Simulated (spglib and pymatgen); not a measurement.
This cell was written in a non-standard basis with a shifted origin.

```cif
data_Ho2Li2O16W4
_chemical_formula_sum 'Ho2 Li2 O16 W4'
_space_group_name_H-M_alt 'P 1'
_space_group_IT_number 1
_cell_length_a 15.05625
_cell_length_b 7.81200
_cell_length_c 5.92693
_cell_angle_alpha 40.651
_cell_angle_beta 66.818
_cell_angle_gamma 96.479
loop_
_space_group_symop_operation_xyz
  'x, y, z'
loop_
_atom_site_label
_atom_site_type_symbol
_atom_site_fract_x
_atom_site_fract_y
_atom_site_fract_z
_atom_site_occupancy
Ho1 Ho 0.59080 0.05186 0.17306 1
Ho2 Ho 0.09080 0.55186 0.53044 1
Li1 Li 0.09080 0.05186 0.59372 1
Li2 Li 0.59080 0.55186 0.10978 1
O1 O 0.95293 0.56554 0.05879 1
O2 O 0.20542 0.93529 0.72151 1
O3 O 0.72867 0.03818 0.64471 1
O4 O 0.93880 0.04994 0.39527 1
O5 O 0.73201 0.98355 0.15061 1
O6 O 0.94959 0.62017 0.55289 1
O7 O 0.43880 0.54994 0.61607 1
O8 O 0.47618 0.66843 0.98199 1
O9 O 0.23201 0.48355 0.40709 1
O10 O 0.45293 0.06554 0.89309 1
O11 O 0.24280 0.05378 0.08743 1
O12 O 0.70542 0.43529 0.98589 1
O13 O 0.44959 0.12017 0.29641 1
O14 O 0.22867 0.53818 0.81041 1
O15 O 0.74280 0.55378 0.30823 1
O16 O 0.97618 0.16843 0.71761 1
W1 W 0.85376 0.07856 0.73672 1
W2 W 0.35376 0.57856 0.38746 1
W3 W 0.82784 0.52516 0.96678 1
W4 W 0.32784 0.02516 0.31604 1
```

Question: Find the space group, the conventional cell and the occupied Wyckoff positions.

Answer: Monoclinic, point group 2/m, Pearson symbol mP24; the primitive cell holds 24 atoms. Sites, in one of the equivalent choices of origin:

Space group P2/c (No. 13); a = 5.0891 Å, b = 5.9269 Å, c = 10.9846 Å, α = 90.00°, β = 113.73°, γ = 90.00°

```csv
atom,site,symmetry,x,y,z
Li,2f,2,0.5000,0.2420,0.2500
Ho,2e,2,0.0000,0.6787,0.2500
W,4g,1,0.2363,0.1746,0.4870
O,4g,1,0.2095,0.6282,0.1088
O,4g,1,0.2688,0.3678,0.3646
O,4g,1,0.1515,0.0828,0.1121
O,4g,1,0.6501,0.1104,0.5980
```

Structure: Materials Project mp-1191729, relaxed with DFT. By spglib and pymatgen, symprec 0.01 Å.
